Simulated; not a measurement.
# Lattice dynamics of Sc2NF2 monolayer, part 2 of 3

Wanted: phonon frequencies of Sc2NF2 monolayer and what follows from them.

DFT PBE, scalar-relativistic, plane waves, PAW.

So far: The starting structure; Bringing the structure to rest.

**3. Tight relaxation**

Phonons need a cell at rest on their own settings, so the relaxation is repeated with tight tolerances on forces and stress on the k mesh and occupations of the first response run.

input.yaml

```yaml
crystal:
  lattice:
    - [3.1966253845, 0.0, 0.0]
    - [-1.5983126922, 2.7683587893, 0.0]
    - [0.0, 0.0, 33.2]
  atoms:
    - { symbol: "N", position: [0.0, 0.0, 0.3012048193] }
    - { symbol: Sc, position: [0.3333333333, 0.6666666667, 0.3380517194] }
    - { symbol: Sc, position: [0.6666666667, 0.3333333333, 0.2643579191] }
    - { symbol: F, position: [0.6666666667, 0.3333333333, 0.3739852467] }
    - { symbol: F, position: [0.3333333333, 0.6666666667, 0.2284243919] }
  periodic: [true, true, false]
kpoints:
  mp_grid: { grid: [12, 12, 1] }
hamiltonian:
  xc: pbe
scf:
  occupations: { method: methfessel_paxton, width: 0.15 }
output:
  forces: true
  stress: true
  eigenvalues: true
  write_density: true
  write_potential: true
  elf: true
  volumetric_format: npy
relax:
  adjacent_minimum: "off"
  f_tol: 0.001
  max_steps: 60
  cell: { stress_2d_tol: 0.002 }
```

On the command line:

```sh
$ dft run input.yaml --threads 8 --pin off --max-ram 14336MiB --backend cpu --events-out ev --progress --plain --runs-dir out
```

Numbers of over 12 decimals in the logs are rounded to 6 here.

What it wrote:

```text
[...]
Crystal: 5 atoms, lattice volume = 293.800 Å³
Basis set: ecut = 420 eV, 5811 PW (Γ), exchange–correlation on 48×48×450 points (8 copies of the dense FFT grid, shifted against one another)
Bands: 26, of which v1, the nominal top of the filled ones, is band 21 counted from 1 (20 counted from 0)
Symmetry: 12 space group operations
[...]
k-points: 19 of 144
[...]
cell:  # Å, volume = 293.7229 Å³
    - [3.196204, -2.8863710312255683e-11, 0]
    - [-1.598102, 2.767994, 0]
    - [0, 0, 33.2]
  atoms:
    - { symbol: N, position: [0, 0, 0.30120481928] }
    - { symbol: Sc, position: [0.333333, 0.666667, 0.338056] }
    - { symbol: Sc, position: [0.666667, 0.333333, 0.264354] }
    - { symbol: F, position: [0.666667, 0.333333, 0.373993] }
    - { symbol: F, position: [0.333333, 0.666667, 0.228417] }
[key lines of the parts left out:]
SCF converged after 7 iterations
Free energy (F): -6281.174379 eV
Fermi energy:    -3.820835 eV
P = ½ c Tr σ = -0.0007 N/m
```

Wall time 6.3 s (8 threads of Arm Neoverse V2, shared host); peak memory 0.9 GiB.

Little changed from the start: no atom moved by 0.005 Å and no cell edge by 0.1 %.

Numbers from this step:

```yaml
area_per_atom: 1.769 Å²
```

Electrostatic potential energy in the ac plane at fractional y = 0.333, with atoms of Sc and F within 0.2 Å of it. With pseudopotentials it is smooth inside the atoms' cores, unlike the true potential.

Ten even steps from '0' (-25 eV) to '9' (0 eV), each cell a mean:
```
9999999999999999
9999999999999999
9999999999999999
9999999999999999
9999999999999999
9999999999999999
9999999999999999
9999999999999999
9999999999999999
9999999999999999
9999999999999999
9999999999999999
9999999999999999
9999999999999999
9999999865444579
6544556654444567
7766677777667777
5788764100000003
8888888765555677
9999999999999999
9999999999999999
9999999999999999
9999999999999999
9999999999999999
```
Columns run along a (3.2 Å; values clipped at the 3rd and 97th percentile), rows up along c (33.2 Å). Atoms in or near the plane, at fractional coordinates: Sc at (0.67, 0.26), F at (0.67, 0.37).

Valence density in the ac plane at fractional y = 0.333, with atoms of Sc and F within 0.2 Å of it. It is the smooth field of the valence electrons, not physical close to the nuclei.

Values in units of 1e0 e/Å³, 24 rows by 16 columns, each cell a mean:
```
0.0 0.0 0.0 0.0 0.0 0.0 0.0 0.0 0.0 0.0 0.0 0.0 0.0 0.0 0.0 0.0
0.0 0.0 0.0 0.0 0.0 0.0 0.0 0.0 0.0 0.0 0.0 0.0 0.0 0.0 0.0 0.0
0.0 0.0 0.0 0.0 0.0 0.0 0.0 0.0 0.0 0.0 0.0 0.0 0.0 0.0 0.0 0.0
0.0 0.0 0.0 0.0 0.0 0.0 0.0 0.0 0.0 0.0 0.0 0.0 0.0 0.0 0.0 0.0
0.0 0.0 0.0 0.0 0.0 0.0 0.0 0.0 0.0 0.0 0.0 0.0 0.0 0.0 0.0 0.0
0.0 0.0 0.0 0.0 0.0 0.0 0.0 0.0 0.0 0.0 0.0 0.0 0.0 0.0 0.0 0.0
0.0 0.0 0.0 0.0 0.0 0.0 0.0 0.0 0.0 0.0 0.0 0.0 0.0 0.0 0.0 0.0
0.0 0.0 0.0 0.0 0.0 0.0 0.0 0.0 0.0 0.0 0.0 0.0 0.0 0.0 0.0 0.0
0.0 0.0 0.0 0.0 0.0 0.0 0.0 0.0 0.0 0.0 0.0 0.0 0.0 0.0 0.0 0.0
0.0 0.0 0.0 0.0 0.0 0.0 0.0 0.0 0.0 0.0 0.0 0.0 0.0 0.0 0.0 0.0
0.0 0.0 0.0 0.0 0.0 0.0 0.0 0.0 0.0 0.0 0.0 0.0 0.0 0.0 0.0 0.0
0.0 0.0 0.0 0.0 0.0 0.0 0.0 0.0 0.0 0.0 0.0 0.0 0.0 0.0 0.0 0.0
0.0 0.0 0.0 0.0 0.0 0.0 0.0 0.0 0.0 0.0 0.0 0.0 0.0 0.0 0.0 0.0
0.0 0.0 0.0 0.0 0.0 0.0 0.0 0.0 0.0 0.0 0.0 0.0 0.0 0.0 0.0 0.0
0.1 0.0 0.0 0.0 0.0 0.1 0.2 0.4 1.1 2.5 4.1 4.4 3.1 1.4 0.5 0.2
0.2 0.3 0.3 0.3 0.3 0.2 0.3 0.4 0.9 1.9 2.9 3.1 2.2 1.1 0.5 0.3
0.3 0.4 0.5 0.5 0.4 0.3 0.3 0.2 0.2 0.2 0.2 0.2 0.2 0.2 0.2 0.2
0.2 0.2 0.2 0.2 0.2 0.2 0.4 1.0 2.5 4.3 5.3 5.5 4.8 3.1 1.4 0.5
0.2 0.2 0.3 0.3 0.2 0.2 0.1 0.1 0.2 0.3 0.5 0.5 0.4 0.2 0.2 0.1
0.0 0.0 0.0 0.0 0.0 0.0 0.0 0.0 0.0 0.0 0.0 0.0 0.0 0.0 0.0 0.0
0.0 0.0 0.0 0.0 0.0 0.0 0.0 0.0 0.0 0.0 0.0 0.0 0.0 0.0 0.0 0.0
0.0 0.0 0.0 0.0 0.0 0.0 0.0 0.0 0.0 0.0 0.0 0.0 0.0 0.0 0.0 0.0
0.0 0.0 0.0 0.0 0.0 0.0 0.0 0.0 0.0 0.0 0.0 0.0 0.0 0.0 0.0 0.0
0.0 0.0 0.0 0.0 0.0 0.0 0.0 0.0 0.0 0.0 0.0 0.0 0.0 0.0 0.0 0.0
```
Columns run along a (3.2 Å), rows up along c (33.2 Å). Atoms in or near the plane, at fractional coordinates: Sc at (0.67, 0.26), F at (0.67, 0.37).

ELF in the ac plane at fractional y = 0.333, with atoms of Sc and F within 0.2 Å of it. It is the smooth field of the valence electrons, not physical close to the nuclei.

Ten even steps from '_' (0.00) to '@' (0.67), each cell a mean:
```
________________________________
________________________________
________________________________
________________________________
________________________________
________________________________
________________________________
________________________________
________________________________
________________________________
________________________________
________________________________
________________________________
________________________________
--..______::++%%@@@@@@@@@@@@%%**
....::::::..::==**##########++--
++****##**++==--::::::::::::::==
..::--==--..::**@@@@##**%%@@%%--
--**####**==::....::----::::....
__........______________________
________________________________
________________________________
________________________________
________________________________
```
Columns run along a (3.2 Å), rows up along c (33.2 Å). Atoms in or near the plane, at fractional coordinates: Sc at (0.67, 0.26), F at (0.67, 0.37).

The largest force component left is 0.095 meV/Å, within the tolerances set.

**4. Zone-centre response**

The zone centre comes first: it holds the modes that light can see, as far as symmetry allows. No field response is asked, since the mesh shows no gap.

input.yaml

```yaml
crystal:
  lattice:
    - [3.1962044448, 0.0, 0.0]
    - [-1.5981022224, 2.7679942449, 0.0]
    - [0.0, 0.0, 33.2]
  atoms:
    - { symbol: "N", position: [0.0, 0.0, 0.3012048193] }
    - { symbol: Sc, position: [0.3333333333, 0.6666666667, 0.3380557004] }
    - { symbol: Sc, position: [0.6666666667, 0.3333333333, 0.2643539381] }
    - { symbol: F, position: [0.6666666667, 0.3333333333, 0.3739927881] }
    - { symbol: F, position: [0.3333333333, 0.6666666667, 0.2284168505] }
  periodic: [true, true, false]
kpoints:
  mp_grid: { grid: [12, 12, 1] }
hamiltonian:
  xc: pbe
scf:
  occupations: { method: methfessel_paxton, width: 0.15 }
output:
  eigenvalues: true
phonons:
  method: dfpt
```

What it wrote:

```text
Warning: crystal.symmetry: narrowed to the stabiliser of the run's FFT grids — unitary ops 12 → 6. A phonons.method: dfpt run fills in the rows of the dynamical matrix that it does not solve by its symmetry operations, which is exact only for operations that map its FFT grids onto themselves: filled in by any other, the frequencies could depend on the order in which like atoms are typed, or, by more than the grids' own error, on where the crystal sits among the grids' points. Excluded: 6 operations. The run can therefore solve more perturbations, solve them on more k-points, or both, and cost more. [rest of the remark cut]
[...]
Crystal: 5 atoms, lattice volume = 293.723 Å³
Basis set: ecut = 420 eV, 5811 PW (Γ), exchange–correlation on 48×48×450 points (8 copies of the dense FFT grid, shifted against one another)
Bands: 26, of which v1, the nominal top of the filled ones, is band 21 counted from 1 (20 counted from 0)
Symmetry: 12 space group operations
k-points: 43 of 144 (irreducible under 2 space group operations, time reversal used)
[...]
SCF iter   1: F=—  HF=-6281.177132 eV  |F-HF|=—  |Δ(HF+E_count)|=         —  Δρ=2.57e-3  dr2=2.27e-2  ethr=1.77e-3  ⟨swp⟩=8.6  Hψ=6804  notcnv=0
[...]
SCF iter  10: F=-6281.174379 eV  HF=-6281.174379 eV  |F-HF|=3.09e-11  |Δ(HF+E_count)|=  1.86e-10  S|Δr|=    0.00e0  Δρ=4.04e-8  dr2=2.79e-12  ethr=1.00e-12  ⟨swp⟩=19.1  Hψ=8787  notcnv=0
SCF 1 converged in 10 iterations: F = -6281.174379 eV  dr2 = 2.79e-12
[...]
DFPT response loops at Γ: preconditioner auto → none (partly filled bands, converged f_vac=0.777); β = 0.50; Broyden in place of MSR1
SCF converged after 10 iterations
[...]
Free energy (F): -6281.174379 eV
[...]
Internal energy: -6281.177270 eV  (E = F + TS)
E sigma→0 (E₀):  -6281.175102 eV
Entropy (-TS):   0.002892 eV (0.578 meV/atom)
Fermi energy:    -3.820835 eV
[...]
--- Band table (eV; the first three rows and the last of 43) ---
  k-point 0: bands = [... 17 lower, -8.2967, -7.3782, -7.3782, -2.9231, -2.9231, -2.7429, -1.7121 (-1.7121°), -1.6427, ... 1 higher]
  k-point 1: bands = [... 17 lower, -8.2527, -7.5700, -7.4179, -3.0917, -2.8115, -2.7068, -1.6272, -1.5941, ... 1 higher]
  k-point 2: bands = [... 17 lower, -8.1769, -7.9999, -7.5109, -3.5070, -2.5474, -2.5032, -1.6494, -1.5105, ... 1 higher]
  k-point 42: bands = [... 17 lower, -8.8109, -8.3205, -8.1129, -3.0895, -3.0742, -1.3604, -1.3237, -1.1363, ... 1 higher]
  ° read free of the cell's end (the report's vacuum.weakly_bound_levels)
--- Phonons (Γ-DFPT): 10 representative perturbations + reference, on 43 of 144 k-points (Σ response iterations 48) ---
  ASR residual: 5.263e-5 → 0.000e0 eV/Å²; symmetrization residual: 1.768e-5 eV/Å²
  The last average, over the group as it would stand without the narrowing to the FFT grids, took up to 6.002e-6 eV/Å² of the zone centre's force constants
  ASR residual per site (eV/Å²): 4.10e-5 3.29e-5 3.29e-5 4.50e-5 5.26e-5
  Γ frequencies (cm⁻¹): 0.00 0.00 0.00 167.87 167.87 262.81 274.39 274.39 278.09 278.09 423.98 487.60 504.31 504.31 547.44
  non-analytic LO–TO correction: not included (Born effective charges unavailable; polar crystals: no LO–TO splitting at Γ)
```

Elapsed: 48 s, on 8 threads; peak memory 1.7 GiB.

Numbers from this step:

| Property | Result |
| --- | --- |
| sum-rule residual before enforcement | 5.26e-5 eV/Å² |
| point group | -3m |
| highest optical mode at the zone centre (no LO-TO term) | 547.4 cm⁻¹ |
| lowest optical zone-centre mode | 167.9 cm⁻¹ |

Patterns of degenerate modes are one choice out of their space. The modes at Γ (shares of kinetic energy by element, %):

```tsv
mode	frequency (cm⁻¹)	symmetry	N %	Sc %	F %
1	0.0	acoustic	10	63	27
2	0.0	acoustic	10	63	27
3	0.0	acoustic	10	63	27
4	167.9	Eg	0	52	48
5	167.9	Eg	0	52	48
6	262.8	A1g	0	41	59
7	274.4	Eu	3	24	73
8	274.4	Eu	3	24	73
9	278.1	Eg	0	48	52
10	278.1	Eg	0	48	52
11	424.0	A2u	20	13	67
12	487.6	A1g	0	59	41
13	504.3	Eu	87	12	0
14	504.3	Eu	87	12	0
15	547.4	A2u	70	24	6
```

Displacements in mode 5 (167.9 cm⁻¹), the largest set to 1:
```
N1   0.00  0.00  0.00
Sc2  0.66 -0.67  0.00
Sc3 -0.66  0.67  0.00
F4   0.98 -1.00  0.00
F5  -0.98  1.00  0.00
```

Displacements in mode 9 (278.1 cm⁻¹), the largest set to 1:
```
N1   0.00  0.00  0.00
Sc2 -0.04 -0.63  0.00
Sc3  0.04  0.63  0.00
F4   0.06  1.00  0.00
F5  -0.06 -1.00  0.00
```

Before it was imposed, the acoustic sum rule was missed by 5.3e-5 eV/Å². Small misses are needed for a sound result but don't prove that mesh and cutoff are converged. The lowest optical mode is real, 168 cm⁻¹.

**5. The dispersion**

Stability and thermal properties need the whole zone. Linear response on a 6×6×1 q mesh gives force constants as far as a supercell of that size would.

input.yaml, as its differences from that of step 4:

```diff
@@ -22 +22,10 @@
   method: dfpt
+  qmesh: [6, 6, 1]
+  temperatures: { t_max: 1000, t_step: 50 }
+  qpath:
+    path:
+      - [0.0, 0.0, 0.0]
+      - [0.5, 0.0, 0.0]
+      - [0.33333333, 0.33333333, 0.0]
+      - [0.0, 0.0, 0.0]
+    npoints: 10
```

What it wrote:

```text
[...]
Crystal: 5 atoms, lattice volume = 293.723 Å³
Basis set: ecut = 420 eV, 5811 PW (Γ), exchange–correlation on 48×48×450 points (8 copies of the dense FFT grid, shifted against one another)
Bands: 26, of which v1, the nominal top of the filled ones, is band 21 counted from 1 (20 counted from 0)
Symmetry: 12 space group operations
k-points: 19 of 144 (irreducible under 6 space group operations, time reversal used)
[...]
SCF iter   1: F=—  HF=-6281.177083 eV  |F-HF|=—  |Δ(HF+E_count)|=         —  Δρ=2.56e-3  dr2=2.25e-2  ethr=1.77e-3  ⟨swp⟩=8.5  Hψ=3006  notcnv=0
[...]
SCF iter  10: F=-6281.174379 eV  HF=-6281.174379 eV  |F-HF|=1.32e-10  |Δ(HF+E_count)|=  1.08e-10  S|Δr|=    0.00e0  Δρ=4.56e-8  dr2=3.58e-12  ethr=1.00e-12  ⟨swp⟩=18.4  Hψ=3839  notcnv=0
SCF 1 converged in 10 iterations: F = -6281.174379 eV  dr2 = 3.58e-12
[...]
phonons: the bands overlap, so this run is a metal and interpolates without the dipole-dipole term. If the crystal is really an insulator or semiconductor, its LO-TO splitting is missing
NSCF: frozen V_eff on 19 k-points
[...]
DFPT response loops at q = (0, 0, 0) (fractional): preconditioner auto → none (partly filled bands, converged f_vac=0.777); β = 0.50; Broyden in place of MSR1
[...]
SCF converged after 10 iterations
[...]
Free energy (F): -6281.174379 eV
[...]
Internal energy: -6281.177270 eV  (E = F + TS)
E sigma→0 (E₀):  -6281.175102 eV
Entropy (-TS):   0.002892 eV (0.578 meV/atom)
Fermi energy:    -3.820836 eV
[...]
--- Band table (eV; the first three rows and the last of 19) ---
  k-point 0: bands = [... 17 lower, -8.2967, -7.3782, -7.3782, -2.9231, -2.9231, -2.7429, -1.7121 (-1.7121°), -1.6427, ... 1 higher]
  k-point 1: bands = [... 17 lower, -8.2527, -7.5700, -7.4179, -3.0917, -2.8115, -2.7068, -1.6272, -1.5941, ... 1 higher]
  k-point 2: bands = [... 17 lower, -8.1769, -7.9999, -7.5109, -3.5070, -2.5474, -2.5032, -1.6494, -1.5105, ... 1 higher]
  k-point 18: bands = [... 17 lower, -8.7205, -8.7205, -8.1174, -2.6700, -2.3089, -2.3089, -1.2803, -0.9765, ... 1 higher]
  ° read free of the cell's end (the report's vacuum.weakly_bound_levels)
--- Phonons (Γ-DFPT): 10 representative perturbations + reference (Σ response iterations 49) ---
  ASR residual: 7.187e-5 → 0.000e0 eV/Å²; symmetrization residual: 8.298e-6 eV/Å²
[...]
ASR residual per site (eV/Å²): 4.51e-5 4.44e-5 4.15e-5 6.00e-5 7.19e-5
[...]
--- Phonons (arbitrary-q DFPT): 7 irreducible q on the 6×6×1 mesh ---
  q = [0.0000, 0.0000, 0.0000] (star 1, of the zone-centre solve; hermiticity 7.62e-7, symmetrization 1.28e-13, taken by the last average 4.27e-7): -0.00 0.00 0.00 167.87 167.87 262.81 274.40 274.40 278.09 278.09 423.98 487.60 504.31 504.31 547.44
  q = [0.0000, 0.1667, 0.0000] (star 6, 15 solved perturbations on 78 of 144 k-point pairs; hermiticity 5.45e-7, symmetrization 5.74e-11, taken by the last average 3.31e-7): 56.81 95.49 147.64 179.59 204.06 240.79 272.06 276.15 283.14 291.95 403.21 415.22 498.25 498.56 525.76
[...]
q = [0.1667, 0.1667, 0.0000] (star 6, 10 solved perturbations in 1110 linear systems a pass and spin channel, the states on 144 of 144 k-point pairs; hermiticity 9.89e-7, symmetrization 2.68e-10, taken by the last average 5.70e-7): 124.71 157.38 197.70 205.99 237.12 240.59 270.31 274.96 289.27 295.69 379.70 390.87 481.40 489.14 507.65
[...]
sum rule: each row above includes the acoustic sum rule's correction from the zone centre's row sums; it moved no ω² by more than (1.01 cm⁻¹)²
  mesh force constants: q→R imaginary residual 9.24e-19; ASR residual 7.187e-5 → 0.000e0 eV/Å²; symmetrization residual 1.421e-14 eV/Å²
  interpolated dispersion: 31 rows × 15 modes
  density of states and harmonic sums: on the 24×24×1 q-mesh, interpolated from the force constants of a 6×6×1 supercell (no non-analytic term)
  largest difference from the sums on the solved wave vectors: F 2.41e-2 eV, S 3.08e-5 and C_V 6.73e-6 eV/K
  zero-point energy: 0.286062 eV/cell   skipped modes (ω ≤ 0): 3   left out of the sums: 3.47e-4 of the cell's modes: C_V's classical limit lies that fraction below 3 k_B per atom; for a crystal, a wire or a layer, F and S can be off by more, and a phonons.interpolated_qmesh denser along its periods is the remedy for the sampling
```

It took 11 min on 8 threads; peak memory 2.9 GiB.

Numbers from this step:

| Item | Value |
| --- | --- |
| sum-rule residual before enforcement | 7.19e-5 eV/Å² |
| lowest frequency on the path | 0 cm⁻¹ |
| highest frequency on the path or at a solved wavevector | 547.4 cm⁻¹ |
| mean frequency | 307.7 cm⁻¹ |
| lowest mode on the q mesh (acoustic modes at Γ apart) | 56.81 cm⁻¹ |
| zero-point energy per atom | 57.21 meV |
| heat capacity at 300 K | 20.59 J/(mol atoms K) |
| vibrational entropy at 300 K | 19.69 J/(mol atoms K) |
| edges of the widest gap between branches, on path and mesh | 328.6, 355.9 cm⁻¹ |

(Part 2 of 3 ends here.)

[Logs are printed without paths, hosts, clocks, repeated set-up lines and the standing remarks that a program may print on its own settings, such as how far it seeks lower states.]

[Hosts, paths, dates, database ids (printed as entryN), source tags and the programs' standing remarks are cut or masked in the printed files.]
